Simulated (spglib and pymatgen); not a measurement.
This cell was written in a non-standard basis with a shifted origin.

```yaml
crystal:
  lattice:
    - [-1.66550, -1.57317, 6.16169]
    - [-5.91537, -10.10582, -4.17909]
    - [6.44240, -0.08193, 1.72045]
  atoms:
    - { symbol: Li, position: [0.36977, 0.42492, 0.85053] }
    - { symbol: Li, position: [0.86977, 0.26922, 0.78373] }
    - { symbol: Li, position: [0.36977, 0.92492, 0.93943] }
    - { symbol: Li, position: [0.86977, 0.76922, 0.69483] }
    - { symbol: P, position: [0.48103, 0.65532, 0.20331] }
    - { symbol: P, position: [0.98103, 0.53882, 0.58681] }
    - { symbol: P, position: [0.48105, 0.03815, 0.45570] }
    - { symbol: P, position: [0.99722, 0.47777, 0.83685] }
    - { symbol: P, position: [0.48103, 0.15532, 0.04745] }
    - { symbol: P, position: [0.73968, 0.93198, 0.48538] }
    - { symbol: P, position: [0.48105, 0.53815, 0.56072] }
    - { symbol: P, position: [0.99722, 0.97777, 0.05881] }
    - { symbol: P, position: [0.72323, 0.25436, 0.32071] }
    - { symbol: P, position: [0.49722, 0.21637, 0.79741] }
    - { symbol: P, position: [0.23968, 0.26216, 0.31556] }
    - { symbol: P, position: [0.98105, 0.65599, 0.17856] }
    - { symbol: P, position: [0.98105, 0.15599, 0.07354] }
    - { symbol: P, position: [0.22323, 0.93978, 0.50613] }
    - { symbol: P, position: [0.23968, 0.76216, 0.14888] }
    - { symbol: P, position: [0.73968, 0.43198, 0.31870] }
    - { symbol: P, position: [0.22323, 0.43978, 0.31355] }
    - { symbol: P, position: [0.98103, 0.03882, 0.43095] }
    - { symbol: P, position: [0.72323, 0.75436, 0.12813] }
    - { symbol: P, position: [0.49722, 0.71637, 0.57545] }
```

Problem. Reduce this cell to its standard setting and name the space group.

Solution. Orthorhombic, point group mm2, Pearson symbol oP24; the primitive cell holds 24 atoms. Sites, in one of the equivalent choices of origin:

Space group Pna2₁ (No. 33); a = 10.493 Å, b = 6.669 Å, c = 6.574 Å, α = 90.00°, β = 90.00°, γ = 90.00°

| atom | site | symmetry | x | y | z |
|---|---|---|---|---|---|
| Li | 4a | 1 | 0.4222 | 0.0444 | 0.0559 |
| P | 4a | 1 | 0.0849 | 0.0833 | 0.9259 |
| P | 4a | 1 | 0.0927 | 0.0963 | 0.4094 |
| P | 4a | 1 | 0.1917 | 0.9221 | 0.1672 |
| P | 4a | 1 | 0.3089 | 0.4475 | 0.1672 |
| P | 4a | 1 | 0.1307 | 0.6110 | 0.1834 |

Coordinates from mp-2412 of the Materials Project (computed, not measured). (spglib and pymatgen; tolerance 0.01 Å.)
